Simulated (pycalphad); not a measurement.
CALPHAD calculation (pycalphad, COST 507 light-alloy database (1999)), 1 atm. These are 1990s assessments: newer ones move some temperatures and phases. Phase fractions are per mole of atoms.

### Question
Give the equilibrium state of Al-40.05Cu (at.%) at 610 K.

### Answer
```
T = 610.00 K, P = 101325 Pa, N = 1 mol of atoms
G = -38031 J/mol, H = -9439 J/mol, S = 46.87 J/(mol K)  (SER reference)
chemical potentials (J/mol): Al -25101, Cu -57386
phase             fraction      x(Al)      x(Cu)
ALCU_THETA          0.5972     0.6669     0.3331
ALCU_ETA            0.4028     0.4996     0.5004
```

### Question
Give the equilibrium state of Al-40.05Cu (at.%) at 930 K.

### Answer
liquid, fraction 0.810, with 36.7 Cu at.%; ALCU_EPSILON, fraction 0.190, with 54.5 Cu at.%.

Database names, with the compositions (at.%) that they take in these runs: ALCU_EPSILON: Cu 54 Al 45; ALCU_ETA: Cu 50 Al 49; ALCU_THETA: Al 67 Cu 33.
